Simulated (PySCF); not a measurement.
Gas-phase reaction: 2 SiH + 2 H2 = Si2H6

Method: PySCF energies plus ideal-gas RRHO corrections (1 bar). † marks an energy on the PBE0/def2-TZVP geometry and frequencies; other levels use their own. CCSD(T) freezes the core. Open shells (unrestricted): SiH (multiplicity 2); the rest are closed-shell singlets. Spin-orbit splitting is ignored; it lowers the true energy and changes the entropy of SiH. B3LYP is the form with VWN-RPA correlation. CCSD(T) isn't extrapolated to the basis-set limit. Warning, large T1 diagnostic: SiH (CCSD(T)/def2-TZVPP†).

CCSD(T)/def2-TZVPP† gives ΔH°(298 K) = -655 kJ.

Task: What do B3LYP/def2-TZVP†, PBE/def2-SVP, PBE0/def2-TZVP give?

Result: B3LYP/def2-TZVP†: -641 kJ; PBE/def2-SVP: -686 kJ; PBE0/def2-TZVP: -686 kJ. For scale, ΔH°(298 K) is -655 kJ at this level, -673 kJ at ωB97M-V/def2-TZVP†, and runs from -776 to -570 kJ over the 19 levels computed.
